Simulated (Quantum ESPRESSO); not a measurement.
Quantum ESPRESSO run on Ru (P-3m1, 2 atoms in the cell): self-consistent single point.

Method: PBE, SSSP 1.1.2 efficiency (PBE) pseudopotentials (plane waves; Quantum ESPRESSO 7.5).

```yaml
crystal:
  lattice:
    - [1.35093, -2.33989, 0.00000]
    - [1.35093, 2.33989, 0.00000]
    - [0.00000, 0.00000, 4.26716]
  atoms:
    - { symbol: Ru, position: [0.33333, 0.66667, 0.26172] }
    - { symbol: Ru, position: [0.66667, 0.33333, 0.75000] }
```

Reference input (self-consistent single point, DFT, PBE, plane waves, SSSP 1.1.2 efficiency (PBE) pseudopotentials): ecutwfc = 60 Ry; occupations = smearing; smearing = fermi-dirac; degauss = 0.0073499 Ry; potentials = {Ru: Ru_ONCV_PBE-1.0.oncvpsp.upf}; K_POINTS = automatic 10 10 6 0 0 0; conv_thr = 1e-11 Ry; mixing_beta = 0.5. This run's input differs from it in these lines:

```diff
@@ -27,3 +27,3 @@
 K_POINTS automatic
-10 10 6  0 0 0
+11 11 6  0 0 0
 CELL_PARAMETERS angstrom
```

Output (repeated stretches shortened):

```
     Self-consistent Calculation

     iteration #  1     ecut=    60.00 Ry     beta= 0.50

     Threshold (ethr) on eigenvalues was too large:
     Diagonalizing with lowered threshold

     total energy              =    -377.07960269 Ry
     estimated scf accuracy    <       0.03838964 Ry

     iteration #  2     ecut=    60.00 Ry     beta= 0.50

     total energy              =    -377.08705917 Ry
     estimated scf accuracy    <       0.00110027 Ry

     iteration #  3     ecut=    60.00 Ry     beta= 0.50

     total energy              =    -377.08727006 Ry
     estimated scf accuracy    <       0.00028157 Ry

   [... 5 blocks of this kind left out ...]

     iteration #  9     ecut=    60.00 Ry     beta= 0.50

     total energy              =    -377.08732035 Ry
     estimated scf accuracy    <          3.6E-10 Ry

     iteration # 10     ecut=    60.00 Ry     beta= 0.50
     End of self-consistent calculation

     the Fermi energy is    24.0991 ev

!    total energy              =    -377.08732035 Ry
     estimated scf accuracy    <          7.9E-12 Ry
     smearing contrib. (-TS)   =      -0.00444741 Ry
     internal energy E=F+TS    =    -377.08287294 Ry

     convergence has been achieved in  10 iterations

     Forces acting on atoms (cartesian axes, Ry/au):

     atom    1 type  1   force =     0.00000000    0.00000000   -0.02599393
     atom    2 type  1   force =     0.00000000    0.00000000    0.02599393

     Total force =     0.036761     Total SCF correction =     0.000023

          total   stress  (Ry/bohr**3)                   (kbar)     P=       74.62
   0.00047058  -0.00000000   0.00000000           69.22       -0.00        0.00
  -0.00000000   0.00047058   0.00000000           -0.00       69.22        0.00
   0.00000000   0.00000000   0.00058051            0.00        0.00       85.40

   JOB DONE.
```

The run converged in 10 iterations. Against the reference run the free energy goes down by 3.8 meV/atom, the pressure stays near 7.46 GPa while the zz stress (positive for compression) goes from 6.56 to 8.54 GPa and the largest force goes from 0.605 to 0.668 eV/Å.

The starting cell has typed, rounded lattice constants, without a prior relaxation at this level. Its lattice was rescaled by up to half a per cent. One atom was moved a little off its site on purpose. Spin polarisation is off. With a pressure of about 7 GPa the cell is away from its equilibrium volume at this level.

Cost on one core of a shared machine: roughly 30 s.
